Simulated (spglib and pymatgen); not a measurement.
## LiCrP2O7 structure problem

```
CELL_PARAMETERS angstrom
      3.27060    -4.07066     0.00000
      3.27060     4.07066     0.00000
     -1.05199     0.00000     4.37927
ATOMIC_POSITIONS crystal
  Li 0.25062 0.74938 0.00000
  Cr 0.87863 0.12137 0.00000
  P  0.74722 0.66848 0.40962
  P  0.33152 0.25278 0.59038
  O  0.87343 0.46167 0.25703
  O  0.53833 0.12657 0.74297
  O  0.92895 0.81629 0.71531
  O  0.18371 0.07105 0.28469
  O  0.65347 0.84951 0.19665
  O  0.15049 0.34653 0.80335
  O  0.46877 0.53123 0.50000
```

Q: Determine the space group and list the independent atoms.

A: Monoclinic, point group 2, Pearson symbol mS22; the primitive cell holds 11 atoms. Sites, in one of the equivalent choices of origin:

Space group C2 (No. 5); a = 6.5412 Å, b = 8.1413 Å, c = 4.5038 Å, α = 90.00°, β = 103.51°, γ = 90.00°

```csv
atom,site,symmetry,x,y,z
Li,2a,2,0.0000,0.7494,0.0000
Cr,2a,2,0.0000,0.1214,0.0000
P,4c,1,0.2079,0.4606,0.4096
O,4c,1,0.1676,0.2941,0.2570
O,4c,1,0.1274,0.9437,0.2847
O,4c,1,0.2515,0.5980,0.1966
O,2b,2,0.5000,0.0312,0.5000
```

The structure is the DFT-relaxed one (GGA, GGA+U or r2SCAN) of Materials Project entry mp-27035. Analysis: spglib and pymatgen, 0.01 Å.
